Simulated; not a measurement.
# Ti2NOF MXene monolayer in a perpendicular field, part 2 of 2

What dipole does a perpendicular field induce in the Ti2NOF MXene monolayer? A positive field points along +c.

Plane-wave DFT, PBE-D3(BJ), built-in PAW (set soft_1); PAW set soft_1.

So far. Step 2 (Relaxation): The lattice constant a goes from 3.029 to 2.978 Å.

### Step 3. Single point, field 0

A sawtooth potential applies the field, turning back in the middle of the vacuum. With the dipole correction the typed value is the field outside the slab. The induced dipole is small, so the SCF threshold is tight.

The cell differs from the one that the last finished run ended in (c 40.044 → 22.623 Å).

input.yaml reads:

```yaml
crystal:
  lattice:
    - [2.978257931, 0.0, 0.0]
    - [-1.4891289655, 2.5792470273, 0.0]
    - [0.0, 0.0, 22.6230707547]
  atoms:
    - { symbol: F, position: [0.3333333333, 0.6666666667, 0.3978239779] }
    - { symbol: Ti, position: [0.6666666667, 0.3333333333, 0.4542607808] }
    - { symbol: "N", position: [0.0, 0.0, 0.5041288278] }
    - { symbol: Ti, position: [0.3333333333, 0.6666666667, 0.5599870073] }
    - { symbol: O, position: [0.6666666667, 0.3333333333, 0.6021760221] }
kpoints:
  mp_grid: { grid: [18, 18, 1] }
  band_path:
    path: [[0, 0, 0], [0.5, 0, 0], [0.33333333, 0.33333333, 0], [0, 0, 0]]
    npoints: 16
hamiltonian:
  xc: pbe
  dispersion: d3bj
  pseudopotentials: { kind: paw, paw: { folder: soft_1 } }
scf:
  occupations: { method: fermi_dirac, width: 0.02585 }
  convergence: { dr2_threshold: 1.0e-10 }
efield:
  axis: 3
  dipole_correction: true
  ramp_position: 0.97
  ramp_width: 0.06
  amplitude: 0
output:
  dos: { projected: true, e_range: [-6, 5] }
  write_potential: true
  write_density: true
  volumetric_format: npy
  elf: true
```

Started as:

```console
dft run input.yaml --threads 2 --pin off --max-ram 3072MiB --backend cpu --events-out ev --progress --plain --runs-dir out
```

Numbers of over 12 decimals in the logs are rounded to 6 here.

The program printed:

```text
[...]
Crystal: 5 atoms, lattice volume = 173.783 Å³
Basis set: ecut = 420 eV, 3303 PW (Γ)
Bands: 26, of which v1, the nominal top of the filled ones, is band 21 counted from 1 (20 counted from 0)
Symmetry: 6 space group operations
[...]
k-points: 37 of 324 (time reversal used)
[...]
SCF iter   1: F=—  HF=-6772.583541 eV  |F-HF|=—  |Δ(HF+E_count)|=         —  Δρ=1.03e-1  dr2=2.37e1  ethr=3.10e-3  p=0.000 e·Å  D=7.81e-7 V/Å  ΔV_dip=-0.00 eV  dr2_dipole=7.07e-1  V_vac-E_F(+/−)=7.52/7.52 eV  ⟨swp⟩=8.4  Hψ=5219  notcnv=0
efield: sawtooth ramp at fractional position 0.9700 (set: `efield.ramp_position`, or a place that a band, a saddle search or an elastic batch's reference lends), width 0.0600; the density the first Hamiltonian is built on has a dipole p = 0.000 e·Å; the dipole correction subtracts the counter field D = 7.81e-7 V/Å, which shifts the + side's vacuum level by -0.00 eV against the − side's; the planar-averaged density in the ramp window peaks in size at 1.9e-6 e/Å³
[...]
SCF iter   2: F=—  HF=-6769.311112 eV  |F-HF|=—  |Δ(HF+E_count)|=    3.27e0  Δρ=9.63e-2  dr2=1.38e1  ethr=3.10e-3  p=-0.094 e·Å  D=-9.82e-2 V/Å  ΔV_dip=2.22 eV  dr2_dipole=5.32e-1  V_vac-E_F(+/−)=4.89/2.66 eV  ⟨swp⟩=5.3  Hψ=3042  notcnv=0  defer=20
[...]
SCF iter  13: F=-6767.156897 eV  HF=-6767.156897 eV  |F-HF|=4.00e-11  |Δ(HF+E_count)|=  1.54e-10  Δρ=9.66e-8  dr2=9.45e-12  ethr=1.00e-12  p=-0.064 e·Å  D=-6.64e-2 V/Å  ΔV_dip=1.50 eV  dr2_dipole=2.02e-17  V_vac-E_F(+/−)=6.03/4.53 eV  ⟨swp⟩=7.7  Hψ=3710  notcnv=0
SCF 1 converged in 13 iterations: F = -6767.156897 eV  dr2 = 9.45e-12
[...]
NSCF: frozen V_eff on 49 k-points
efield: sawtooth ramp at fractional position 0.9700 (kept from the solve that this one continues, or follows in the run), width 0.0600; the density the first Hamiltonian is built on has a dipole p = -0.064 e·Å; the dipole correction subtracts the counter field D = -6.64e-2 V/Å, which shifts the + side's vacuum level by +1.50 eV against the − side's; the planar-averaged density in the ramp window peaks in size at 2.0e-6 e/Å³
[...]
SCF converged after 13 iterations
Free energy (F): -6767.156897 eV
[...]
Internal energy: -6767.152432 eV  (E = F + TS)
E sigma→0 (E₀):  -6767.154664 eV
Entropy (-TS):   -0.004466 eV (-0.893 meV/atom)
Fermi energy:    0.151540 eV
Dipole field:    D = -0.066400 V/Å  (p = -0.063770 e·Å, saw-weighted, corrected)
Work function:   Φ+ = 6.0299 eV   Φ− = 4.5278 eV
Levels:          The Fermi level and band energies are counted from a zero that moves with the ramp; work functions are not
[...]
--- Band table (eV; the first three rows and the last of 37) ---
  k-point 0: bands = [... 17 lower, -3.5611, -3.1790, -3.1790, 0.1037, 0.1037, 0.5603, 1.3113, 1.3113, ... 1 higher]
  k-point 1: bands = [... 17 lower, -3.6279, -3.2249, -3.1967, 0.0526, 0.1486, 0.5744, 1.3053, 1.3478, ... 1 higher]
  k-point 2: bands = [... 17 lower, -3.9012, -3.3449, -3.1714, -0.0837, 0.2767, 0.5936, 1.3197, 1.4453, ... 1 higher]
  k-point 36: bands = [... 17 lower, -5.1295, -3.9267, -3.5645, 0.5276, 0.7633, 1.1302, 1.6871, 1.9482, ... 1 higher]
```

Elapsed: 24 s, on 2 threads of Arm Neoverse V1, shared host; peak memory 0.48 GiB; 47 s of CPU time.

In the SCF lines HF is the Harris–Foulkes energy and dr2 the Hartree energy of the density residual, in eV; the loop may stop once dr2 is under the threshold and the program's other checks hold. Hψ counts applications of the Hamiltonian.

Numbers from this step:

| Quantity | Value |
| --- | --- |
| energy at zero smearing | -6767.1547 eV |
| work function, upper face | 6.030 eV |
| work function, lower face | 4.528 eV |
| dipole along the normal | -0.06377 e·Å |
| step between the vacuum levels | 1.502 eV |

Running mean over a fixed 2.7 Å (it still follows the layers) of the planar mean; the ramp of the sawtooth is left out. Electron's electrostatic potential energy less the Fermi level against z:

z (Å), electron's electrostatic potential energy less the Fermi level (eV) and a bar from the least value:
```
      3.0        4.5 ###########################
      3.5        4.5 ###########################
      4.0        4.5 ###########################
      4.5        4.5 ###########################
      5.0        4.5 ###########################
      5.5        4.5 ###########################
      6.0        4.5 ###########################
      6.5        4.5 ###########################
      7.0        4.4 ###########################
      7.5        3.2 #########################
      8.0        1.1 ######################
      8.5       -1.5 #################
      9.0       -5.0 ###########
      9.5       -8.3 ######
     10.0      -10.4 ##
     10.5      -11.0 #
     11.0      -11.4 
     11.5      -11.7 
     12.0      -11.5 
     12.5      -11.0 #
     13.0       -9.3 ####
     13.5       -6.6 #########
     14.0       -3.1 ###############
     14.5        0.7 #####################
     15.0        3.8 ##########################
     15.5        5.6 #############################
     16.0        6.0 ##############################
     16.5        6.0 ##############################
     17.0        6.0 ##############################
     17.5        6.0 ##############################
     18.0        6.0 ##############################
     18.5        6.0 ##############################
     19.0        6.0 ##############################
     19.5        6.0 ##############################
```

The density of states has structure finer than the step of the table below, so its rows give means over 0.25 eV, whole bins alone (the curve runs from -6 to 1.61 eV). Peaks (eV: height): -5.780: 17.4, -5.280: 10.1, -5.170: 11.7, -4.040: 13.6, -3.660: 16.3, 1.140: 7.76, 1.310: 14.9.

The density of states by energy, zero at the Fermi level; means over each step:

| energy (eV) | density of states (states/eV a cell) |
| --- | --- |
| -5.75 | 6.85 |
| -5.50 | 2.52 |
| -5.25 | 7.07 |
| -5.00 | 3.15 |
| -4.75 | 3.05 |
| -4.50 | 0.562 |
| -4.25 | 1.39 |
| -4.00 | 5.89 |
| -3.75 | 6.15 |
| -3.50 | 2.60 |
| -3.25 | 1.68 |
| -3.00 | 0 |
| -2.75 | 0 |
| -2.50 | 0 |
| -2.25 | 0 |
| -2.00 | 0 |
| -1.75 | 0 |
| -1.50 | 0 |
| -1.25 | 0 |
| -1.00 | 1.37 |
| -0.75 | 1.79 |
| -0.50 | 2.04 |
| -0.25 | 2.03 |
| 0.00 | 2.06 |
| 0.25 | 1.64 |
| 0.50 | 2.26 |
| 0.75 | 1.96 |
| 1.00 | 2.19 |
| 1.25 | 7.30 |

Projected DOS per atom over height of the atomic layer and energy from the Fermi level. Layers: F Ti N Ti O from below.

Values in states/eV, 22 rows by 5 columns, each cell a mean:
```
0.10 3.11 0.24 3.18 0.20
0.07 2.03 0.15 2.01 0.11
0.08 1.21 0.07 0.45 0.03
0.08 1.30 0.09 0.48 0.08
0.07 1.21 0.07 0.61 0.08
0.07 1.12 0.08 0.56 0.11
0.06 1.04 0.09 0.44 0.20
0.03 0.76 0.09 0.28 0.26
0.00 0.00 0.00 0.00 0.00
0.00 0.00 0.00 0.00 0.00
0.00 0.00 0.00 0.00 0.00
0.00 0.00 0.00 0.00 0.00
0.00 0.00 0.00 0.00 0.00
0.00 0.00 0.01 0.00 0.01
0.08 0.26 0.63 0.18 1.36
0.09 0.34 1.06 0.46 2.88
0.04 0.20 0.58 0.56 3.09
0.02 0.07 0.18 0.08 0.18
0.15 0.29 0.81 0.41 1.00
0.20 0.48 2.11 1.41 1.69
0.07 0.21 1.00 0.58 0.68
0.56 0.32 2.19 1.05 1.53
```
Columns: height of the atomic layer (Å) from 9 to 13.6 (not evenly spaced); rows upwards: energy from the Fermi level (eV) from -5.96 to 1.6.

Electronic bands along the path, in eV, zero at the Fermi level:

| point | band 18 | band 19 | band 20 | band 21 | band 22 | band 23 | band 24 | band 25 |
| --- | --- | --- | --- | --- | --- | --- | --- | --- |
| Γ | -3.71 | -3.33 | -3.33 | -0.05 | -0.05 | 0.41 | 1.16 | 1.16 |
| halfway | -4.79 | -3.84 | -3.46 | -0.72 | 0.70 | 0.72 | 1.29 | 1.63 |
| M | -4.61 | -4.10 | -3.84 | -1.07 | 1.11 | 1.72 | 1.93 | 2.11 |
| halfway | -5.08 | -4.15 | -3.65 | -0.57 | 1.20 | 1.22 | 1.70 | 1.96 |
| K | -5.28 | -4.08 | -3.72 | 0.38 | 0.61 | 0.98 | 1.54 | 1.80 |
| halfway | -5.02 | -4.03 | -3.43 | -0.27 | -0.10 | 1.34 | 1.54 | 1.59 |
| Γ | -3.71 | -3.33 | -3.33 | -0.05 | -0.05 | 0.41 | 1.16 | 1.16 |

Electrostatic potential energy in the ca plane at fractional y = 0.333, with atoms of Ti and O within 0.2 Å of it. With pseudopotentials it is smooth inside the atoms' cores, unlike the true potential.

Values in eV, 5 rows by 16 columns, each cell a mean:
```
  5   5   5   3 -12 -32  -6  -3 -16   0   6   6   6   6   6   6
  5   5   5   3 -20 -39 -11  -1 -34  -9   6   6   6   6   6   6
  5   5   5   3 -12 -32  -6  -3 -16   0   6   6   6   6   6   6
  5   5   5   4  -1  -5  -3 -12  -5   4   6   6   6   6   6   6
  5   5   5   3  -1  -5  -3 -12  -5   4   6   6   6   6   6   6
```
Columns run along c (16.0 Å, from fractional 0.23 to 0.93 of the cell; values clipped at the 3rd and 97th percentile), rows up along a (3.0 Å). Atoms in or near the plane, at fractional coordinates: Ti at (0.45, 0.67), O at (0.60, 0.67).

ELF in the ca plane at fractional y = 0.333, with atoms of Ti and O within 0.2 Å of it. It is the smooth field of the valence electrons, not physical close to the nuclei.

Values, 5 rows by 16 columns, each cell a mean:
```
0.00 0.00 0.01 0.08 0.20 0.54 0.24 0.19 0.70 0.63 0.09 0.00 0.00 0.00 0.00 0.00
0.00 0.00 0.00 0.01 0.36 0.68 0.23 0.31 0.59 0.74 0.16 0.00 0.00 0.00 0.00 0.00
0.00 0.00 0.01 0.08 0.20 0.54 0.24 0.19 0.70 0.63 0.09 0.00 0.00 0.00 0.00 0.00
0.00 0.00 0.03 0.37 0.34 0.19 0.55 0.16 0.18 0.15 0.01 0.00 0.00 0.00 0.00 0.00
0.00 0.00 0.03 0.37 0.34 0.19 0.55 0.16 0.18 0.15 0.01 0.00 0.00 0.00 0.00 0.00
```
Columns run along c (16.0 Å, from fractional 0.23 to 0.93 of the cell), rows up along a (3.0 Å). Atoms in or near the plane, at fractional coordinates: Ti at (0.45, 0.67), O at (0.60, 0.67).

Valence density in the ca plane at fractional y = 0.333, with atoms of Ti and O within 0.2 Å of it. It is the smooth field of the valence electrons, not physical close to the nuclei.

Values in units of 1e0 e/Å³, 5 rows by 16 columns, each cell a mean:
```
0.0 0.0 0.0 0.0 0.6 2.9 0.4 0.3 1.7 0.5 0.0 0.0 0.0 0.0 0.0 0.0
0.0 0.0 0.0 0.0 1.6 8.6 0.6 0.3 5.2 1.5 0.0 0.0 0.0 0.0 0.0 0.0
0.0 0.0 0.0 0.0 0.6 2.9 0.4 0.3 1.7 0.5 0.0 0.0 0.0 0.0 0.0 0.0
0.0 0.0 0.0 0.1 0.3 0.3 0.5 0.5 0.3 0.1 0.0 0.0 0.0 0.0 0.0 0.0
0.0 0.0 0.0 0.1 0.3 0.3 0.5 0.5 0.3 0.1 0.0 0.0 0.0 0.0 0.0 0.0
```
Columns run along c (16.0 Å, from fractional 0.23 to 0.93 of the cell), rows up along a (3.0 Å). Atoms in or near the plane, at fractional coordinates: Ti at (0.45, 0.67), O at (0.60, 0.67).

The work function of the upper face is 6.03 eV.

### Step 4. Atoms held, field 0.1 V/Å

Edit input.yaml of step 3 so:

```diff
@@ -26,7 +26,6 @@
   dipole_correction: true
-  ramp_position: 0.97
-  ramp_width: 0.06
-  amplitude: 0
+  ramp_position: 0.9275
+  ramp_width: 0.149
+  amplitude: 0.1
 output:
-  dos: { projected: true, e_range: [-6, 5] }
   write_potential: true
@@ -34,2 +33 @@
   volumetric_format: npy
-  elf: true
```

The program printed:

```text
[...]
Crystal: 5 atoms, lattice volume = 173.783 Å³
Basis set: ecut = 420 eV, 3303 PW (Γ)
Bands: 26, of which v1, the nominal top of the filled ones, is band 21 counted from 1 (20 counted from 0)
Symmetry: 6 space group operations
[...]
k-points: 37 of 324 (time reversal used)
[...]
k-point 0: bands = [... 17 lower, -3.5454, -3.1685, -3.1685, 0.1121, 0.1121, 0.5686, 1.3199, 1.3199, ... 1 higher]
  k-point 1: bands = [... 17 lower, -3.6135, -3.2141, -3.1846, 0.0607, 0.1569, 0.5829, 1.3135, 1.3564, ... 1 higher]
  k-point 2: bands = [... 17 lower, -3.8881, -3.3335, -3.1572, -0.0758, 0.2846, 0.6016, 1.3274, 1.4540, ... 1 higher]
  k-point 36: bands = [... 17 lower, -5.1206, -3.9056, -3.5418, 0.5331, 0.7705, 1.1367, 1.6966, 1.9564, ... 1 higher]
[key lines of the parts left out:]
SCF converged after 13 iterations
Free energy (F): -6767.151643 eV
Fermi energy:    0.159184 eV
Dipole field:    D = -0.043016 V/Å  (p = -0.041312 e·Å, saw-weighted, corrected)
```

Run time: 24 s. Hardware: 2 threads; peak memory 0.46 GiB.

The dipole is -0.0413 e·Å, 0.0225 e·Å from its value without field.

### Step 5. Single point, field -0.1 V/Å

Edit input.yaml of step 4 so:

```diff
@@ -28,3 +28,3 @@
   ramp_width: 0.149
-  amplitude: 0.1
+  amplitude: -0.1
 output:
```

The program printed:

```text
[...]
Crystal: 5 atoms, lattice volume = 173.783 Å³
Basis set: ecut = 420 eV, 3303 PW (Γ)
Bands: 26, of which v1, the nominal top of the filled ones, is band 21 counted from 1 (20 counted from 0)
Symmetry: 6 space group operations
[...]
k-points: 37 of 324 (time reversal used)
[...]
k-point 0: bands = [... 17 lower, -3.5830, -3.1958, -3.1958, 0.0889, 0.0889, 0.5456, 1.2963, 1.2963, ... 1 higher]
  k-point 1: bands = [... 17 lower, -3.6485, -3.2419, -3.2151, 0.0381, 0.1340, 0.5594, 1.2908, 1.3328, ... 1 higher]
  k-point 2: bands = [... 17 lower, -3.9206, -3.3626, -3.1920, -0.0979, 0.2624, 0.5792, 1.3057, 1.4303, ... 1 higher]
  k-point 36: bands = [... 17 lower, -5.1447, -3.9541, -3.5936, 0.5156, 0.7497, 1.1173, 1.6712, 1.9337, ... 1 higher]
[key lines of the parts left out:]
SCF converged after 13 iterations
Free energy (F): -6767.164397 eV
Fermi energy:    0.137539 eV
Dipole field:    D = -0.089794 V/Å  (p = -0.086236 e·Å, saw-weighted, corrected)
```

Elapsed: 24 s, on 2 threads; peak memory 0.45 GiB; 47 s of CPU time.

The dipole is -0.0862 e·Å, -0.0225 e·Å from its value without field.

### Step 6. Response, atoms held

This step: plane-wave DFT, PBE-D3(BJ), built-in PAW (set soft_1); response to a field along the normal, atoms held; PAW set soft_1.

The dipoles give the slope, and the difference of two potentials shows where the field is screened.

This step gave:

| Item | Value |
| --- | --- |
| equivalent conductor thickness p/(ε₀AE) | 5.291 Å |
| distance between the outer atoms | 4.623 Å |

Dipole of the cell against applied field:

| applied field (V/Å) | dipole of the cell (e·Å) |
| --- | --- |
| -0.1000 | -0.0862 |
| 0.0000 | -0.0638 |
| 0.1000 | -0.0413 |

Local field over the applied field, running mean. From the potentials at -0.1 and 0.1 V/Å; running mean over 2.5 Å. Local field over applied field against z:

z (Å), local field over applied field and a bar:
```
     4.10       1.00 ##############################
     4.52       1.00 ##############################
     4.95       1.00 ##############################
     5.23       1.00 ##############################
     5.66       1.00 ##############################
     6.08       1.00 ##############################
     6.50       0.99 ##############################
     6.79       0.97 #############################
     7.21       0.92 ############################
     7.64       0.83 #########################
     8.06       0.72 #####################
     8.34       0.64 ###################
     8.77       0.51 ###############
     9.19       0.38 ###########
     9.61       0.26 #######
     9.90       0.20 #####
    10.32       0.13 ###
    10.75       0.08 ##
    11.17       0.04 #
    11.45       0.03 
    11.88       0.02 
    12.30       0.04 #
    12.73       0.09 ##
    13.01       0.14 ####
    13.43       0.25 #######
    13.86       0.39 ###########
    14.28       0.54 ################
    14.56       0.64 ###################
    14.99       0.78 #######################
    15.41       0.89 ###########################
    15.84       0.95 #############################
    16.12       0.98 #############################
    16.54       0.99 ##############################
    16.97       1.00 ##############################
    17.39       1.00 ##############################
    17.67       1.00 ##############################
    18.10       1.00 ##############################
    18.52       1.00 ##############################
```

Electrons, planar mean, per unit field. Induced electron density against z:

| z (Å) | induced electron density (e/Å³ per V/Å) |
| --- | --- |
| 4.5 | 2.4e-7 |
| 5.0 | 7.8e-7 |
| 5.5 | 3.0e-6 |
| 6.0 | 1.2e-5 |
| 6.5 | 4.9e-5 |
| 7.0 | 1.9e-4 |
| 7.5 | 6.9e-4 |
| 8.0 | 0.00211 |
| 8.5 | 0.00336 |
| 9.0 | 0.00170 |
| 9.5 | 1.9e-4 |
| 10.0 | 0.00126 |
| 10.5 | 0.00122 |
| 11.0 | 4.1e-4 |
| 11.5 | -9.2e-5 |
| 12.0 | -5.9e-4 |
| 12.5 | -1.1e-4 |
| 13.0 | -3.5e-4 |
| 13.5 | -0.00181 |
| 14.0 | -0.00312 |
| 14.5 | -0.00324 |
| 15.0 | -0.00136 |
| 15.5 | -4.4e-4 |
| 16.0 | -1.3e-4 |
| 16.5 | -3.3e-5 |
| 17.0 | -8.4e-6 |
| 17.5 | -2.1e-6 |
| 18.0 | -5.0e-7 |
| 18.5 | -1.1e-7 |

By hand: between -0.1 and 0.1 V/Å the dipole changes by 0.04492 e·Å, a slope of 0.2246 e·Å²/V. A perfect conductor of thickness t has p = ε₀AEt, so t = 180.95 × 0.2246 / 7.682 = 5.29 Å (e/ε₀ = 180.95 V·Å, A in Å²).

The induced dipole is that of a conductor 5.29 Å thick.

### Step 7. Results

```
gap without field                          : none
work function, upper face                  : 6.03 eV
step between the vacuum levels             : 1.50 eV
equivalent conductor thickness, atoms held : 5.29 Å
```

**Reading.** The induced dipole equals that of a perfect conductor 5.29 Å thick, while the outer atoms lie 4.62 Å apart. The two faces differ: the vacuum level above lies 1.50 eV higher than the one below. There is no gap over 0.03 eV, with or without the field. The first relaxation ran with spin and lost its moment, and the later runs have none; other magnetic states were not tried. The MXene's terminations sit over the metal atoms of its far layer; the site over carbon or nitrogen, which some compounds prefer, was not run.

[Logs are printed without paths, hosts, clocks, repeated set-up lines and the standing remarks that a program may print on its own settings, such as how far it seeks lower states.]

[Hosts, paths, dates, database ids (printed as entryN), source tags and the programs' standing remarks are cut or masked in the printed files.]

[Maps of the electrostatic potential energy from the program leave out the sawtooth potential of an applied field or a dipole correction, so their vacuum need not be flat; planar profiles and work functions include it.]

[The density of states shown here was stored with 400 of the rows of the run's finer table, so its peaks can read low, often by over a quarter, or be missed, and its means over a window can be off by a tenth or more.]
